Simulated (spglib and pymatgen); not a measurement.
The cell below is in an arbitrary setting: basis, origin, orientation and order of atoms are not standard.

```
Tb2Co12P7
1.0
   -2.06813     4.90337     8.02238
   -3.88904     1.81104     7.83328
    5.87863    -7.61249    -0.41281
Co P Tb
12 7 2
Cartesian
 -1.42116  -0.75549   6.24163
  1.72471  -2.61815   6.40885
 -0.85090   1.09836   4.58043
 -1.19661   3.17388   8.11458
 -0.36815   0.58811   8.27600
 -0.29962   0.39049  10.84795
  4.30441  -5.85746   0.39412
 -0.05773  -1.75679   9.48699
  1.10905  -0.12596   5.72862
  1.95715  -2.98697  10.20202
  1.30618  -2.22501   4.00997
  2.30679  -5.07311   6.80364
  0.08194  -1.71014   7.37916
  1.96282  -2.48247   1.89715
 -1.67849   1.45599   6.70131
  2.79090  -3.35280   8.15586
 -2.68700   3.79717  12.27357
 -0.91177   0.61984  12.99191
  3.74653  -5.66010   2.53881
  3.94480  -3.82054   4.69344
 -2.87041   1.94635  10.15926
```

Question: What is the symmetry of this crystal? Give space group, standard cell and sites.

Answer: Hexagonal, point group -6, Pearson symbol hP21; the primitive cell holds 21 atoms. Sites, in one of the equivalent choices of origin:

Space group P-6 (No. 174); a = b = 8.9311 Å, c = 3.5936 Å, α = β = 90.00°, γ = 120.00°

| atom | site | symmetry | x | y | z |
|---|---|---|---|---|---|
| Tb | 1a | -6.. | 0.0000 | 0.0000 | 0.0000 |
| Tb | 1d | -6.. | 0.3333 | 0.6667 | 0.5000 |
| Co | 3j | m.. | 0.0985 | 0.3924 | 0.0000 |
| Co | 3k | m.. | 0.2345 | 0.2828 | 0.5000 |
| Co | 3j | m.. | 0.3942 | 0.2138 | 0.0000 |
| Co | 3k | m.. | 0.5399 | 0.1077 | 0.5000 |
| P | 3k | m.. | 0.2642 | 0.0409 | 0.5000 |
| P | 1e | -6.. | 0.6667 | 0.3333 | 0.0000 |
| P | 3j | m.. | 0.0745 | 0.6303 | 0.0000 |

Coordinates from mp-980937 of the Materials Project (computed, not measured). Analysis: spglib and pymatgen, 0.01 Å.
